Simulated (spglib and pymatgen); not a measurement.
# Y12InNi6: one structure

The cell below is in an arbitrary setting: basis, origin, orientation and order of atoms are not standard.

```cif
data_InNi6Y12
_chemical_formula_sum 'In1 Ni6 Y12'
_space_group_name_H-M_alt 'P 1'
_space_group_IT_number 1
_cell_length_a 8.42827
_cell_length_b 8.42827
_cell_length_c 16.13891
_cell_angle_alpha 150.504
_cell_angle_beta 58.518
_cell_angle_gamma 109.471
loop_
_space_group_symop_operation_xyz
  'x, y, z'
loop_
_atom_site_label
_atom_site_type_symbol
_atom_site_fract_x
_atom_site_fract_y
_atom_site_fract_z
_atom_site_occupancy
In1 In 0.49256 0.71132 0.11600 1
Ni1 Ni 0.61259 0.97126 0.49597 1
Ni2 Ni 0.99256 0.33135 0.23603 1
Ni3 Ni 0.11259 0.83135 0.61600 1
Ni4 Ni 0.87253 0.59129 0.61600 1
Ni5 Ni 0.99256 0.09129 0.99597 1
Ni6 Ni 0.37253 0.45138 0.73603 1
Y1 Y 0.30455 0.21980 0.81249 1
Y2 Y 0.98408 0.63881 0.92799 1
Y3 Y 0.79607 0.29231 0.00050 1
Y4 Y 0.37706 0.03179 0.92799 1
Y5 Y 0.60806 0.39085 0.30401 1
Y6 Y 0.18905 0.13033 0.23150 1
Y7 Y 0.79607 0.91629 0.62448 1
Y8 Y 0.68057 0.20284 0.41951 1
Y9 Y 0.18905 0.50635 0.60752 1
Y10 Y 0.30455 0.82682 0.41951 1
Y11 Y 0.68057 0.59582 0.81249 1
Y12 Y 0.00104 0.78383 0.30401 1
```

Reduce this cell to its standard setting and name the space group.

Cubic, point group m-3, Pearson symbol cI38; the primitive cell holds 19 atoms. Sites, in one of the equivalent choices of origin:

Space group Im-3 (No. 204); a = b = c = 9.732 Å, α = β = γ = 90.00°

```tsv
atom	site	symmetry	x	y	z
Y	24g	m..	0.0000	0.3035	0.1880
In	2a	m-3.	0.0000	0.0000	0.0000
Ni	12e	mm2..	0.0000	0.1200	0.5000
```

Structure: Materials Project mp-1207989, relaxed with DFT. Worked out with spglib and pymatgen to 0.01 Å.
